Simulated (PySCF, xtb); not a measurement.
CH6AlAsO, SMILES [AsH2][Al]([CH3])[OH]. The values are those of a single conformer.

Harmonic wavenumbers (cm⁻¹) from xtb with GFN2-xTB at its own minimum, in rising order: 69, 78, 96, 137, 167, 309, 417, 456, 494, 498, 543, 568, 616, 868, 997, 1301, 1461, 1466, 1808, 1840, 2923, 2933, 2940, 3755.

Problem. What does PBE-D3(BJ)/def2-SVP (PySCF 2.14.0) give at its own minimum? (Estimate from the structure and the level; the computed values follow.)

Solution. 26, 70, 116, 166, 176, 314, 357, 468, 524, 551, 615, 622, 681, 841, 951, 1159, 1372, 1375, 2112, 2133, 2962, 3054, 3069, 3800. Paired by order, the mean absolute difference is 74 cm⁻¹ and the zero-point energies are 38.2 and 39.3 kcal/mol.
